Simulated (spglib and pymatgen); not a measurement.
YbGa2: hexagonal, a = 4.4287 Å, b = 4.4287 Å, c = 3.7430 Å, α = 90.00°, β = 90.00°, γ = 120.00°.

### Question
Compute d for (3 -2 -1) and (132) and their interplanar angle.

### Answer
d(3 -2 -1) = 1.352 Å, d(132) = 0.925 Å, angle between normals 97.8°; both lie in the zone [-1 -7 11].

### Question
Give the spacings of the planes (2 -1 1) and (3 1 -2) and the angle between them.

### Answer
d(2 -1 1) = 1.906 Å, d(3 1 -2) = 0.925 Å, angle between normals 73.3°; both lie in the zone [175].

### Question
Give the spacings of the planes (102) and (100) and the angle between them.

### Answer
d(102) = 1.682 Å, d(100) = 3.835 Å, angle between normals 64.0°; both lie in the zone [010].

Coordinates from mp-13449 of the Materials Project (computed, not measured). (spglib and pymatgen; tolerance 0.01 Å.)
